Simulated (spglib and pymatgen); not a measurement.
Er3GaS6 structure problem

```
CELL_PARAMETERS angstrom
      5.28373    -6.57059     0.00000
      5.28373     6.57059     0.00000
      0.00000     0.00000     6.38824
ATOMIC_POSITIONS crystal
  Er 0.59727 0.40273 0.66287
  Er 0.40273 0.59727 0.16287
  Er 0.71566 0.91438 0.75390
  Er 0.28434 0.08562 0.25390
  Er 0.08562 0.28434 0.75390
  Er 0.91438 0.71566 0.25390
  Ga 0.79861 0.20139 0.28948
  Ga 0.20139 0.79861 0.78948
  S  0.04052 0.95948 0.93590
  S  0.95948 0.04052 0.43590
  S  0.78274 0.21726 0.93713
  S  0.21726 0.78274 0.43713
  S  0.36862 0.30568 0.95688
  S  0.63138 0.69432 0.45688
  S  0.69432 0.63138 0.95688
  S  0.30568 0.36862 0.45688
  S  0.89780 0.43428 0.47024
  S  0.10220 0.56572 0.97024
  S  0.56572 0.10220 0.47024
  S  0.43428 0.89780 0.97024
```

Give it as an XYZ file.


```xyz
20
Lattice="5.2837 -6.5706 0.0000 5.2837 6.5706 0.0000 0.0000 0.0000 6.3882" Properties=species:S:1:pos:R:3 pbc="T T T"
Er     5.2837    -1.2782     4.2346
Er     5.2837     1.2782     1.0405
Er     8.6127     1.3057     4.8161
Er     1.9548    -1.3057     1.6220
Er     1.9548     1.3057     4.8161
Er     8.6127    -1.3057     1.6220
Ga     5.2837    -3.9241     1.8493
Ga     5.2837     3.9241     5.0434
S      5.2837     6.0381     5.9788
S      5.2837    -6.0381     2.7846
S      5.2837    -3.7155     5.9866
S      5.2837     3.7155     2.7925
S      3.5628    -0.4136     6.1128
S      7.0046     0.4136     2.9187
S      7.0046    -0.4136     6.1128
S      3.5628     0.4136     2.9187
S      7.0384    -3.0456     3.0040
S      3.5291     3.0456     6.1981
S      3.5291    -3.0456     3.0040
S      7.0384     3.0456     6.1981
```

The structure is the DFT-relaxed one (GGA, GGA+U or r2SCAN) of Materials Project entry mp-7290. By spglib and pymatgen, symprec 0.01 Å.
